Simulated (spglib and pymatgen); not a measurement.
**Pr5Ga3 in I4/mcm**

Space group I4/mcm (No. 140); a = b = 12.457 Å, c = 5.819 Å, α = β = γ = 90.00°

```json
[
 {"atom": "Pr", "site": "16k", "symmetry": "m..", "x": "0.2224", "y": "0.0841", "z": "0.0000"},
 {"atom": "Pr", "site": "4b", "symmetry": "-42m", "x": "0.0000", "y": "0.5000", "z": "0.2500"},
 {"atom": "Ga", "site": "8h", "symmetry": "m.2m", "x": "0.1621", "y": "0.3379", "z": "0.0000"},
 {"atom": "Ga", "site": "4a", "symmetry": "422", "x": "0.0000", "y": "0.0000", "z": "0.2500"}
]
```

**Question.** Decompose the zone-centre vibrations into irreducible representations and say which are IR or Raman active.

**Answer.** Point group 4/mmm, 16 atoms in the primitive cell, 48 modes. Γ = 3A1g + 4A2g + 3B1g + 4B2g + 5Eg + A1u + 4A2u + 2B1u + B2u + 8Eu. Acoustic: A2u + Eu. IR active: 3A2u + 7Eu. Raman active: 3A1g + 3B1g + 4B2g + 5Eg. Silent: 4A2g + A1u + 2B1u + B2u. (Labels as in phonopy's character tables, standard setting.)

**Question.** Which tensor components does the point group allow?

**Answer.** 
| Quantity | Result |
|---|---|
| Point group | 4/mmm |
| Centre of inversion | yes |
| Chiral (Sohncke) group | no |
| Spontaneous polarisation | forbidden |
| Dielectric tensor | 2 independent; non-zero ε11, ε22, ε33 |
| Piezoelectric tensor | all zero |
| Elastic tensor | 6 independent; non-zero C11, C12, C13, C22, C23, C33, C44, C55, C66 |

(Cartesian frame: a along x, b in the xy plane; Voigt indices.)

Coordinates from mp-1105805 of the Materials Project (computed, not measured). Worked out with spglib and pymatgen to 0.01 Å.
